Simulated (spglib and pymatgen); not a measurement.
Space group C2/c (No. 15); a = 8.792 Å, b = 11.746 Å, c = 4.928 Å, α = γ = 90.00°, β = 115.01°

```csv
atom,site,symmetry,x,y,z
Hg,8f,1,0.3578,0.1089,0.0194
Mo,4e,2,0.0000,0.1007,0.2500
O,8f,1,0.1403,0.1927,0.1976
O,8f,1,0.1345,0.0483,0.6432
```

**Question.** List the strongest reflections for Cu Kα radiation (λ = 1.54184 Å).

**Answer.** Simulated powder pattern, Cu Kα, λ = 1.54184 Å (kinematic, ideal powder, no thermal factors, no anomalous dispersion; the 30 strongest lines at most, above 1 %, up to 2θ = 90°):

| 2θ (°) | I/Imax (%) | hkl |
|---|---|---|
| 13.43 | 14 | (110) |
| 15.09 | 12 | (020) |
| 19.73 | 21 | (-1 1 1) |
| 25.05 | 13 | (021) |
| 27.43 | 100 | (-2 2 1) |
| 27.77 | 28 | (111) |
| 29.26 | 18 | (-1 3 1) |
| 30.44 | 33 | (040) |
| 34.63 | 26 | (310) |
| 35.32 | 22 | (131) |
| 37.74 | 7.3 | (-1 1 2) |
| 38.36 | 11 | (-2 4 1) |
| 39.24 | 17 | (221) |
| 41.07 | 16 | (-3 1 2)+(330) |
| 45.54 | 6.3 | (400) |
| 46.53 | 8.7 | (-4 0 2) |
| 47.33 | 14 | (112) |
| 48.56 | 6.4 | (-2 4 2) |
| 51.41 | 6.8 | (042) |
| 51.97 | 18 | (350) |
| 52.28 | 10 | (-2 6 1) |
| 52.44 | 7.2 | (331) |
| 52.78 | 7.3 | (-5 1 1) |
| 56.62 | 8.5 | (-4 4 2) |
| 57.59 | 11 | (-5 3 1) |
| 61.88 | 6.7 | (171) |
| 61.90 | 6.8 | (152) |
| 62.06 | 6.2 | (-4 2 3) |
| 63.12 | 9.2 | (-1 3 3) |
| 78.97 | 5.9 | (-5 7 1) |

Coordinates from mp-558802 of the Materials Project (computed, not measured). Worked out with spglib and pymatgen to 0.01 Å.
